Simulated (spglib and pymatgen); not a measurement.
```
Dy5S7
1.0
    6.40465    -1.89864     0.00000
    6.40465     1.89864     0.00000
   -2.93202     0.00000    11.20382
Dy S
5 7
Direct
  0.00000   0.00000   0.00000
  0.88831   0.88831   0.57858
  0.11169   0.11169   0.42142
  0.69955   0.69955   0.81203
  0.30045   0.30045   0.18797
  0.50000   0.50000   0.50000
  0.34100   0.34100   0.94882
  0.65900   0.65900   0.05118
  0.04119   0.04119   0.78498
  0.95881   0.95881   0.21502
  0.74080   0.74080   0.35259
  0.25920   0.25920   0.64741
```

Question: Give the reciprocal lattice vectors (with 2π) and the volume of the Brillouin zone.

Answer: rows in 1/Å:
```
 0.4905  -1.6547   0.1284
 0.4905   1.6547   0.1284
 0.0000   0.0000   0.5608
```

Zone volume 0.9103 Å⁻³.

Question: Reduce the Γ-centred 6×6×2 Monkhorst–Pack mesh by symmetry and time reversal: how many points are left?

Answer: 26 of 72.

Coordinates from mp-1103125 of the Materials Project (computed, not measured). By spglib and pymatgen, symprec 0.01 Å.
